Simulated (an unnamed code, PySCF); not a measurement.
Bond stretch in SeH (cation, charge +1), lowest triplet found (which spin is the ground state isn't settled by this scan).

- UMP2/3-21G = unrestricted MP2 (frozen core)/3-21G in PySCF
- NEVPT4(SD) = FIC NEVPT4(SD) on CASSCF(6,5)/cc-pVTZ, cores with 3d frozen (unnamed code)
- UHF/3-21G = unrestricted Hartree-Fock/3-21G (PySCF)
- FCI = full CI/cc-pVTZ, cores with 3d frozen run with the unnamed code

Energies relative to the lowest point of each curve between 1.25 and 1.79 Å, where full CI is lowest, in kJ/mol:

```
R / Å  UMP2/3-21G  NEVPT4(SD)  UHF/3-21G
-----  ----------  ----------  ---------
1.17        167.5       175.9      159.5
1.36         20.0        20.4       17.1
1.44          2.5         2.4        1.8
1.47          0.0         0.0        0.0
1.54          0.3         1.5        1.9
1.57          2.6         4.6        4.8
1.92         82.0        89.6       68.0
2.03        107.7       121.4       83.8
2.40        155.2       210.6      114.5
2.68        171.0       252.1      126.1
3.79        188.3       293.5      140.5
4.40        189.5       295.6      141.6
```

Task: What does FCI give at the same points?

Result: 1.17: 175.8; 1.36: 20.4; 1.44: 2.4; 1.47: 0.0; 1.54: 1.5; 1.57: 4.6; 1.92: 89.6; 2.03: 121.4; 2.40: 210.7; 2.68: 252.9; 3.79: 297.0; 4.40: 299.2 (kJ/mol).

The unrestricted determinant behind UMP2/3-21G, UHF/3-21G is spin-contaminated at 1.79 to 5.14 Å (<S²> up to 3.0, against 2.00 for a pure triplet).
